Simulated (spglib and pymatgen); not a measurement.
Space group Pbca (No. 61); a = 6.902 Å, b = 7.203 Å, c = 10.014 Å, α = β = γ = 90.00°

```json
[
 {"atom": "Ag", "site": "8c", "symmetry": "1", "x": "0.3868", "y": "0.4752", "z": "0.1192"},
 {"atom": "N", "site": "8c", "symmetry": "1", "x": "0.3769", "y": "0.3639", "z": "0.4030"},
 {"atom": "O", "site": "8c", "symmetry": "1", "x": "0.2622", "y": "0.4832", "z": "0.3556"},
 {"atom": "O", "site": "8c", "symmetry": "1", "x": "0.4956", "y": "0.2843", "z": "0.3267"},
 {"atom": "O", "site": "8c", "symmetry": "1", "x": "0.3723", "y": "0.1724", "z": "0.0269"}
]
```

Q: List all atoms of the conventional cell.

A: 40 atoms, in fractional coordinates:

```csv
atom,x,y,z
Ag,0.1132,0.5248,0.6192
Ag,0.1132,0.9752,0.1192
Ag,0.3868,0.0248,0.6192
Ag,0.3868,0.4752,0.1192
Ag,0.6132,0.5248,0.8808
Ag,0.6132,0.9752,0.3808
Ag,0.8868,0.0248,0.8808
Ag,0.8868,0.4752,0.3808
N,0.1231,0.6361,0.9030
N,0.1231,0.8639,0.4030
N,0.3769,0.1361,0.9030
N,0.3769,0.3639,0.4030
N,0.6231,0.6361,0.5970
N,0.6231,0.8639,0.0970
N,0.8769,0.1361,0.5970
N,0.8769,0.3639,0.0970
O,0.2378,0.5168,0.8556
O,0.2378,0.9832,0.3556
O,0.2622,0.0168,0.8556
O,0.2622,0.4832,0.3556
O,0.7378,0.5168,0.6444
O,0.7378,0.9832,0.1444
O,0.7622,0.0168,0.6444
O,0.7622,0.4832,0.1444
O,0.0044,0.7157,0.8267
O,0.0044,0.7843,0.3267
O,0.4956,0.2157,0.8267
O,0.4956,0.2843,0.3267
O,0.5044,0.7157,0.6733
O,0.5044,0.7843,0.1733
O,0.9956,0.2157,0.6733
O,0.9956,0.2843,0.1733
O,0.1277,0.6724,0.0269
O,0.1277,0.8276,0.5269
O,0.3723,0.1724,0.0269
O,0.3723,0.3276,0.5269
O,0.6277,0.6724,0.4731
O,0.6277,0.8276,0.9731
O,0.8723,0.1724,0.4731
O,0.8723,0.3276,0.9731
```

Coordinates from mp-638686 of the Materials Project (computed, not measured). Analysis: spglib and pymatgen, 0.01 Å.
